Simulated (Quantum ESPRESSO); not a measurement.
## A self-consistent single point of Ag (Fm-3m, 1 atom in the cell) with Quantum ESPRESSO

Method: PBE, SSSP 1.1.2 efficiency (PBE) pseudopotentials (plane waves; Quantum ESPRESSO).

This input was run:

```fortran
&CONTROL
 calculation = 'scf'
 prefix = 'scf'
 outdir = './out'
 pseudo_dir = './'
 tprnfor = .true.
 tstress = .true.
/
&SYSTEM
 ibrav = 0
 nat = 1
 ntyp = 1
 ecutwfc = 60
 occupations = 'smearing'
 smearing = 'fd'
 degauss = 0.0073499
/
&ELECTRONS
 conv_thr = 1e-10
/
ATOMIC_SPECIES
Ag   107.8682  Ag_ONCV_PBE-1.0.oncvpsp.upf
ATOMIC_POSITIONS {crystal}
Ag    0.000000000    0.000000000    0.000000000
K_POINTS {automatic}
14 14 14  0 0 0
CELL_PARAMETERS {angstrom}
   0.000000000     2.055225000     2.055225000
   2.055225000     0.000000000     2.055225000
   2.055225000     2.055225000     0.000000000
```

The program printed (abridged):

```
     Message from routine setup:
     using ibrav=0 with symmetry is DISCOURAGED, use correct ibrav instead
     G-vector sticks info
     --------------------
     sticks:   dense  smooth     PW     G-vecs:    dense   smooth      PW
     Sum         499     499    163                 7391     7391    1363

     bravais-lattice index     =            0
     lattice parameter (alat)  =       5.4925  a.u.
     unit-cell volume          =     117.1668 (a.u.)^3
     number of atoms/cell      =            1
     number of atomic types    =            1
     number of electrons       =        19.00
     number of Kohn-Sham states=           14
     kinetic-energy cutoff     =      60.0000  Ry
     charge density cutoff     =     240.0000  Ry
     scf convergence threshold =      1.0E-10
     mixing beta               =       0.7000
     number of iterations used =            8  plain     mixing
     Exchange-correlation= PBE
                           (   1   4   3   4   0   0   0)

     crystal axes: (cart. coord. in units of alat)
               a(1) = (   0.000000   0.707107   0.707107 )
               a(2) = (   0.707107   0.000000   0.707107 )
               a(3) = (   0.707107   0.707107   0.000000 )

     reciprocal axes: (cart. coord. in units 2 pi/alat)
               b(1) = ( -0.707107  0.707107  0.707107 )
               b(2) = (  0.707107 -0.707107  0.707107 )
               b(3) = (  0.707107  0.707107 -0.707107 )

     ./Ag_ONCV_PBE-1.0.oncvpsp.upf
     Pseudo is Norm-conserving, Zval = 19.0
     Using radial grid of 1398 points,  6 beta functions with:

     atomic species   valence    mass     pseudopotential
     Ag               19.00   107.86820     Ag( 1.00)

     48 Sym. Ops., with inversion, found

   Cartesian axes

     site n.     atom                  positions (alat units)
         1        Ag     tau(   1) = (   0.0000000   0.0000000   0.0000000  )

     number of k points=   104  Fermi-Dirac smearing, width (Ry)=  0.0073

     Number of k-points >= 100: set verbosity='high' to print them.

     Dense  grid:     7391 G-vectors     FFT dimensions: (  27,  27,  27)

     Initial potential from superposition of free atoms

     starting charge      18.9997, renormalised to      19.0000

     Self-consistent Calculation

     iteration #  1     ecut=    60.00 Ry     beta= 0.70
     Davidson diagonalization with overlap
     ethr =  1.00E-02,  avg # of iterations =  3.7

     Threshold (ethr) on eigenvalues was too large:
     Diagonalizing with lowered threshold

     Davidson diagonalization with overlap
     ethr =  1.34E-04,  avg # of iterations =  1.6

     total energy              =    -287.32018919 Ry
     estimated scf accuracy    <       0.02509185 Ry

     iteration #  2     ecut=    60.00 Ry     beta= 0.70
     Davidson diagonalization with overlap
     ethr =  1.32E-04,  avg # of iterations =  2.0

     total energy              =    -287.32674862 Ry
     estimated scf accuracy    <       0.01198761 Ry

     iteration #  3     ecut=    60.00 Ry     beta= 0.70
     Davidson diagonalization with overlap
     ethr =  6.31E-05,  avg # of iterations =  2.0

     total energy              =    -287.32935258 Ry
     estimated scf accuracy    <       0.00006378 Ry

   [... 4 blocks of this kind left out ...]

     iteration #  8     ecut=    60.00 Ry     beta= 0.70
     Davidson diagonalization with overlap
     ethr =  6.96E-11,  avg # of iterations =  2.0

     total energy              =    -287.32937755 Ry
     estimated scf accuracy    <          4.3E-10 Ry

     iteration #  9     ecut=    60.00 Ry     beta= 0.70
     Davidson diagonalization with overlap
     ethr =  2.27E-12,  avg # of iterations =  2.0

     End of self-consistent calculation

     Number of k-points >= 100: set verbosity='high' to print the bands.

     the Fermi energy is    17.5207 ev

!    total energy              =    -287.32937755 Ry
     estimated scf accuracy    <          1.9E-11 Ry
     smearing contrib. (-TS)   =      -0.00068544 Ry
     internal energy E=F+TS    =    -287.32869211 Ry

     The total energy is F=E-TS. E is the sum of the following terms:
     one-electron contribution =    -112.72854755 Ry
     hartree contribution      =      65.58916328 Ry
     xc contribution           =     -27.10805552 Ry
     ewald contribution        =    -213.08125232 Ry

     convergence has been achieved in   9 iterations

     Forces acting on atoms (cartesian axes, Ry/au):

     atom    1 type  1   force =     0.00000000    0.00000000    0.00000000

     Total force =     0.000000     Total SCF correction =     0.000000

          total   stress  (Ry/bohr**3)                   (kbar)     P=       25.34
   0.00017224   0.00000000  -0.00000000           25.34        0.00       -0.00
   0.00000000   0.00017224   0.00000000            0.00       25.34        0.00
  -0.00000000   0.00000000   0.00017224           -0.00        0.00       25.34

   JOB DONE.
```

The run converged in 9 iterations.

The starting cell has typed, rounded lattice constants, without a prior relaxation at this level. Its lattice was rescaled by up to half a per cent.
